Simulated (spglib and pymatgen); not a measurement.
# Ca(BO$_{2}$)$_{2}$: a form to analyse

This cell was written in a non-standard basis with a shifted origin.

```xyz
28
Lattice="3.4560 -11.3442 7.1482 4.1786 0.7378 4.4907 -3.5908 -9.8804 4.9646" Properties=species:S:1:pos:R:3 pbc="T T T"
B      1.5062    -9.0567     8.1599
B      1.8900   -20.0153    13.8533
B      2.1750   -14.9158    10.5957
B      3.9179    -5.0730     7.3567
B      3.6330   -10.1725    10.6143
B     -0.8972   -14.5302     9.1409
B      2.5266   -11.2959     7.5784
B      4.3018   -16.0317    13.0501
Ca     0.9114    -7.6552     5.2808
Ca     4.7286   -12.9584    11.1003
Ca     1.0793   -12.1299    10.1098
Ca     0.7180   -18.1709    11.4385
O      3.9725    -6.3151     7.8101
O     -0.6004    -9.5213     6.1409
O      3.7810   -16.8321    13.9663
O      2.2861   -12.5901     7.7147
O      4.0557   -14.6763    12.8619
O      1.7333    -5.2597     4.9756
O     -0.1039   -20.5664    11.7438
O     -1.3614   -11.7629     6.7227
O      2.9908   -14.0633     9.9966
O      4.7118   -10.7110     9.8935
O      2.2298   -16.3049    10.5784
O      2.0270    -8.2562     7.2437
O      1.0962   -14.3773    11.3165
O      1.7523   -10.4120     8.3482
O      1.8354   -18.7732    13.4000
O     -0.6567   -13.2361     9.0046
```

Problem. What is the symmetry of this crystal? Give space group, standard cell and sites.

Solution. Orthorhombic, point group mmm, Pearson symbol oP28; the primitive cell holds 28 atoms. Sites, in one of the equivalent choices of origin:

Space group Pbcn (No. 60); a = 11.6260 Å, b = 4.2892 Å, c = 6.1783 Å, α = 90.00°, β = 90.00°, γ = 90.00°

| atom | site | symmetry | x | y | z |
|---|---|---|---|---|---|
| Ca | 4c | .2. | 0.0000 | 0.2720 | 0.2500 |
| B | 8d | 1 | 0.3076 | 0.3287 | 0.1267 |
| O | 8d | 1 | 0.2082 | 0.1517 | 0.1496 |
| O | 8d | 1 | 0.4136 | 0.2284 | 0.0914 |

Structure: Materials Project mp-3417, relaxed with DFT. (spglib and pymatgen; tolerance 0.01 Å.)
